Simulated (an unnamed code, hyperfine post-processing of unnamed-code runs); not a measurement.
# Fermi-contact shifts in Na2LiMnPCO7, part 2 of 2

How far does Mn shift the 7Li, 31P and 23Na resonances of Na2LiMnPCO7 at 340 K?

DFT, PBEsol+U, plane-wave PAW, default files, collinear spin, scalar-relativistic.

So far. Step 2 (The ferromagnetic state): Spin density in the bc plane at fractional x = 0.736, with atoms of Mn and P and Na and O and C and Li within 0.2 Å of it.

### 3. One ion reversed at a time

Above the ordering point the moments are not free: their couplings set the Weiss constant, which scales every shift. Reversing one ion measures these couplings, and shows at once how much of each shift that ion sends.

Input file input.yaml:

```yaml
crystal:
  lattice:
    - [5.1772325819, 0.0, 0.0]
    - [-0.0154399184, 6.8043232314, 0.0]
    - [-0.2425410433, -0.3743210278, 8.8906464169]
  atoms:
    - { symbol: Mn, position: [0.2147920118, 0.7384241078, 0.3645159745], spin: -4.1 }
    - { symbol: Mn, position: [0.7745053298, 0.2540014852, 0.6457339237], spin: 4.2 }
    - { symbol: P, position: [0.7075708129, 0.746690514, 0.5851641966] }
    - { symbol: P, position: [0.2761690157, 0.245324841, 0.4175041228] }
    - { symbol: Na, position: [0.2515390054, 0.0016605806, 0.7486934504] }
    - { symbol: Na, position: [0.2563031125, 0.5119451352, 0.7475625414] }
    - { symbol: Na, position: [0.7481073547, 0.9744575723, 0.2376074284] }
    - { symbol: Na, position: [0.2466283688, 0.2767600521, 0.0883158025] }
    - { symbol: O, position: [0.3913646286, 0.7683792106, 0.9152808834] }
    - { symbol: O, position: [0.9595207939, 0.2672780551, 0.8887922726] }
    - { symbol: O, position: [0.5317677145, 0.2637832864, 0.8609057862] }
    - { symbol: O, position: [0.7973429048, 0.9380755005, 0.6721585731] }
    - { symbol: O, position: [0.7961239842, 0.5765180324, 0.6865109748] }
    - { symbol: O, position: [0.40733052, 0.7446139723, 0.5708110577] }
    - { symbol: O, position: [0.1721135423, 0.2482586715, 0.5789688133] }
    - { symbol: O, position: [0.8164105329, 0.7247128877, 0.4240017025] }
    - { symbol: O, position: [0.5779000881, 0.2659385912, 0.429594345] }
    - { symbol: O, position: [0.1618100626, 0.4188896608, 0.328565667] }
    - { symbol: O, position: [0.2007509597, 0.0545224924, 0.3259981102] }
    - { symbol: O, position: [0.4173176725, 0.732231723, 0.1626308608] }
    - { symbol: O, position: [0.0288014523, 0.7711810529, 0.0488506793] }
    - { symbol: O, position: [0.7129944567, 0.2666517663, 0.0937342826] }
    - { symbol: C, position: [0.7355463766, 0.2663705646, 0.9496812543] }
    - { symbol: C, position: [0.2766043607, 0.7579640309, 0.0422967705] }
    - { symbol: Li, position: [0.7639145064, 0.745208512, 0.8885479645] }
    - { symbol: Li, position: [0.7767724314, 0.4401567013, 0.2975775622] }
magnetization:
  spin_polarized: true
kpoints:
  mp_grid: { grid: [4, 3, 3] }
scf:
  lower_state_search: "off"
  occupations: { method: fermi_dirac, width: 0.02 }
hamiltonian:
  xc: pbesol
  hubbard: [{ species: Mn, l: d, u_eff: 3.9 }]
output:
  efg:
    contact_densities: true
    quadrupole_moments_barn: { Mn: 0.33, Na: 0.104, O: -0.02558, Li: -0.0401 }
  forces: false
```

Run with:

```bash
> dft run input.yaml --threads 4 --pin off --max-ram 16384MiB --backend cpu --events-out ev --progress --plain --runs-dir out
```

The program printed:

```text
[a pick of lines, long numbers rounded; other set-up, energy and force rows are left out]
[...]
atom   1  Mn V_zz =    +3.140585   η = 0.9090   by run symmetry: allowed   C_q = +25.0599 MHz
[...]
atom   2  Mn V_zz =    +1.659058   η = 0.3596   by run symmetry: allowed   C_q = +13.2382 MHz
[...]
atom   3  P  V_zz =    -0.244123   η = 0.5231   by run symmetry: allowed
[...]
atom   4  P  V_zz =    -0.702818   η = 0.7371   by run symmetry: allowed
[...]
atom   5  Na V_zz =    -1.118828   η = 0.6637   by run symmetry: allowed   C_q = -2.8135 MHz
[...]
atom   6  Na V_zz =    -0.986272   η = 0.7375   by run symmetry: allowed   C_q = -2.4802 MHz
[...]
atom   7  Na V_zz =    -0.659911   η = 0.9682   by run symmetry: allowed   C_q = -1.6595 MHz
[...]
atom   8  Na V_zz =    +1.858855   η = 0.4432   by run symmetry: allowed   C_q = +4.6745 MHz
[...]
atom  16  O  V_zz =    +8.792362   η = 0.1857   by run symmetry: allowed   C_q = -5.4383 MHz
[...]
atom  17  O  V_zz =    +8.555605   η = 0.3361   by run symmetry: allowed   C_q = -5.2918 MHz
[...]
atom  18  O  V_zz =    +8.736196   η = 0.1446   by run symmetry: allowed   C_q = -5.4035 MHz
[...]
atom  19  O  V_zz =    +8.548697   η = 0.1448   by run symmetry: allowed   C_q = -5.2876 MHz
[...]
atom  20  O  V_zz =   +11.563041   η = 0.7166   by run symmetry: allowed   C_q = -7.1520 MHz
[...]
atom  21  O  V_zz =   +11.398891   η = 0.9535   by run symmetry: allowed   C_q = -7.0505 MHz
[...]
atom  22  O  V_zz =   +11.767893   η = 0.9249   by run symmetry: allowed   C_q = -7.2787 MHz
[...]
atom  23  C  V_zz =    +2.539720   η = 0.0451   by run symmetry: allowed
[...]
atom  24  C  V_zz =    +2.502878   η = 0.0634   by run symmetry: allowed
[...]
atom  25  Li V_zz =    +0.239433   η = 0.8209   by run symmetry: allowed   C_q = -0.2322 MHz
[...]
atom  26  Li V_zz =    +0.117960   η = 0.3708   by run symmetry: allowed   C_q = -0.1144 MHz
[...]
Occupation matrices written to <dir>
```

It took 56 s on 4 threads of Arm Neoverse V2, shared host; peak memory 2 GiB.

The parallel state has -23886.5547 eV at zero smearing. Each flip reverses one ion with all its periodic images. It gives an energy and, by half the change of the contact field, the share of that set of ions in each shift at 340 K (ppm; atoms of one site can get unlike shares):

| atom reversed | energy (eV) | change (meV) | Li(1) | Li(2) | P(1) | P(2) | Na(1) | Na(2) | Na(3) |
| --- | --- | --- | --- | --- | --- | --- | --- | --- | --- |
| Mn1 | -23886.5560 | -1.3 | 25 | -7.2 | 7360 | 6780 | 166 | 195 | -190 |
| Mn2 | -23886.5560 | -1.3 | 87 | 45 | 6250 | 5810 | -133 | -139 | 64 |

In mean-field theory Θ = ΔE (S + 1) / (6 S k_B), as a plain mean over the flips, not weighted by how often each ion occurs: Θ = -3 K. Couplings between an ion and its own images are missing, and in this cell images lie no farther than 1.2 times the shortest distance between magnetic ions, so couplings that may matter are lost and this Θ is not relied on. Θ = 0 is used for the shifts.

### 4. Cost against result

Spin transfer to the ligands hangs on how far the functional delocalises the open shell, so other levels show how much the fields depend on it.

Contact fields (T) with all moments parallel; times on 4 threads of Arm Neoverse V2, shared host. Each level takes the cutoff that its files ask for.

| level | moment (μB) | time | Li(1) | Li(2) | P(1) | P(2) | Na(1) | Na(2) |
| --- | --- | --- | --- | --- | --- | --- | --- | --- |
| PBEsol +U Mn 3.9 eV | 10.00 | 70 s | 0.0244 | 0.00826 | 2.95 | 2.73 | 0.00700 | 0.0122 |
| PBEsol +U Mn 5 eV | 10.00 | 54 s | 0.0227 | 0.00688 | 2.78 | 2.57 | 0.00551 | 0.0108 |
| r2SCAN | 10.00 | 2 min | 0.0226 | -0.00198 | 3.40 | 3.17 | -0.00780 | -0.00480 |

### 5. From fields to shifts

The shift is δ = B · g μB (S + 1) / (3 k_B (T − Θ)) with g = 2; at 340 K and Θ = 0 K one tesla gives 4610 ppm. The anisotropy is a sum over point dipoles on the Mn ions, scaled alike; on atoms bound to Mn, spin in their own p shell adds an anisotropy that this leaves out.

| site | nucleus | δ_iso (ppm) | reduced anisotropy (ppm) | asymmetry |
| --- | --- | --- | --- | --- |
| Li(1) | 7Li | 113 | -673 | 0.61 |
| Li(2) | 7Li | 38 | 635 | 0.68 |
| P(1) | 31P | 13600 | -1120 | 0.37 |
| P(2) | 31P | 12600 | -1050 | 0.46 |
| Na(1) | 23Na | 32 | 687 | 0.54 |
| Na(2) | 23Na | 56 | 735 | 0.48 |
| Na(3) | 23Na | -126 | 702 | 0.72 |
| Na(4) | 23Na | 795 | 746 | 0.61 |
| C(1) | 13C | 589 | 2440 | 0.04 |
| C(2) | 13C | 1320 | 2000 | 0.02 |
| O(1) | 17O | 648 | 783 | 0.28 |
| O(2) | 17O | 8990 | 3490 | 0.09 |
| O(3) | 17O | 8660 | 3380 | 0.19 |
| O(4) | 17O | 14800 | 4030 | 0.09 |
| O(5) | 17O | 14300 | 3780 | 0.07 |
| O(6) | 17O | 10700 | 3900 | 0.21 |
| O(7) | 17O | 14300 | 4840 | 0.22 |
| O(8) | 17O | 12000 | 4820 | 0.23 |
| O(9) | 17O | 11100 | 3440 | 0.22 |
| O(10) | 17O | 15500 | 3720 | 0.09 |
| O(11) | 17O | 16000 | 3770 | 0.07 |
| O(12) | 17O | 10100 | 4470 | 0.12 |
| O(13) | 17O | 2020 | 1870 | 0.03 |
| O(14) | 17O | 367 | 898 | 0.18 |

The reduced anisotropy is δ_zz − δ_iso, with zz the principal value farthest from δ_iso. The Weiss constant adds its own doubt: exchange couplings from semilocal functionals with a U can miss even their sign, and a Θ lower by 100 K would lower every shift by 23 %.

7Li MAS at 2.35 T (38.9 MHz), 30 kHz, 340 K; contact and dipolar shift alone, no orbital or quadrupolar part; lines under 1.5 % of the strongest are left out. Lines of the NMR spectrum (strongest = 100):

| position (ppm) | label | intensity |
| --- | --- | --- |
| -733.4 | Li(2) -1 | 5.7 |
| -658.8 | Li(1) -1 | 5.5 |
| 38.1 | Li(2) centre | 100 |
| 112.6 | Li(1) centre | 99 |
| 809.5 | Li(2) +1 | 5.1 |
| 884.0 | Li(1) +1 | 6.3 |

31P MAS at 2.35 T (40.5 MHz), 30 kHz, 340 K; contact and dipolar shift alone, no orbital or quadrupolar part; lines under 1.5 % of the strongest are left out. NMR lines, with heights relative to the strongest:

| position (ppm) | label | intensity |
| --- | --- | --- |
| 11111.7 | P(2) -2 | 3.9 |
| 11851.7 | P(2) -1 | 13 |
| 12128.2 | P(1) -2 | 4.6 |
| 12591.7 | P(2) centre | 100 |
| 12868.2 | P(1) -1 | 14 |
| 13331.7 | P(2) +1 | 18 |
| 13608.2 | P(1) centre | 96 |
| 14071.7 | P(2) +2 | 1.7 |
| 14348.1 | P(1) +1 | 20 |
| 15088.1 | P(1) +2 | 1.7 |

### 6. Summary of results

| Item | Value |
| --- | --- |
| spin of Mn | 2.50 |
| Weiss constant, mean field (rough, not used) | -3 K |
| 7Li contact shift at 340 K, Θ = 0 K | 113, 38 ppm |
| 31P contact shift at 340 K, Θ = 0 K | 13600, 12600 ppm |
| 23Na contact shift at 340 K, Θ = 0 K | 32, 56, -126, 795 ppm |
| 13C contact shift at 340 K, Θ = 0 K | 589, 1320 ppm |

In words: At 340 K the Mn moments shift 7Li on Li(1) by 113 ppm, 7Li on Li(2) by 38 ppm, 31P on P(1) by 13600 ppm, 31P on P(2) by 12600 ppm, 23Na on Na(1) by 32 ppm and 23Na on Na(2) by 56 ppm, scaled with a pure Curie law. No measured Weiss constant is at hand, and the one from single flips is too rough to scale with, so the shifts are given for a pure Curie law; each 30 K of Θ would move them by about 9 %. Over the levels shown that keep the moment, the field at Li(1) runs from 0.0226 T (r2SCAN) to 0.0244 T (PBEsol +U Mn 3.9 eV); among the sites in the table it changes sign at Li(2), Na(1) and Na(2). On Li(2), Na(1) and Na(2) the levels differ even in sign, so neither size nor sign of that shift is settled. 1 further run of this session (trial settings, or flips that did not finish) is not shown. The shift of Na(3) is negative: the spin density at the nucleus is opposite to the Mn moments, the mark of spin polarisation outweighing delocalisation. All this holds only well above the ordering temperature and the strongest exchange, neither of which is computed. The orbital (chemical) shift and the pseudocontact shift from g anisotropy are not included. For anions bound to the magnetic ion the point-dipole anisotropy lacks the spin in their own p orbitals, and their lines are broad and relax fast. On O(1) and O(14) total and valence fields differ by over a quarter of the total (by up to 0.56 times the total); that core part hangs on the functional and on the program's treatment of the cores, and where it exceeds the total neither size nor sign of the shift is settled. The dipole sum is for a spherical crystallite; bulk susceptibility, which broadens real lines, and quadrupolar couplings are left out.

[Logs are printed without paths, hosts, clocks, repeated set-up lines and the standing remarks that a program may print on its own settings, such as how far it seeks lower states.]

[Hosts, paths, dates, database ids (printed as entryN), source tags and the programs' standing remarks are cut or masked in the printed files.]
